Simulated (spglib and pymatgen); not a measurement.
Space group Pnma (No. 62); a = 6.878 Å, b = 3.524 Å, c = 8.315 Å, α = β = γ = 90.00°

```
atom  site  symmetry       x       y       z
----  ----  --------  ------  ------  ------
Hf      4c       .m.  0.0332  0.2500  0.6675
Nb      4c       .m.  0.1418  0.2500  0.0597
P       4c       .m.  0.2620  0.2500  0.3551
```

Problem. List all atoms of the conventional cell.

Solution. 12 atoms, in fractional coordinates:

```csv
atom,x,y,z
Hf,0.0332,0.2500,0.6675
Hf,0.4668,0.7500,0.1675
Hf,0.5332,0.2500,0.8325
Hf,0.9668,0.7500,0.3325
Nb,0.1418,0.2500,0.0597
Nb,0.3582,0.7500,0.5597
Nb,0.6418,0.2500,0.4403
Nb,0.8582,0.7500,0.9403
P,0.2380,0.7500,0.8551
P,0.2620,0.2500,0.3551
P,0.7380,0.7500,0.6449
P,0.7620,0.2500,0.1449
```

Structure: Materials Project mp-22637, relaxed with DFT. Worked out with spglib and pymatgen to 0.01 Å.
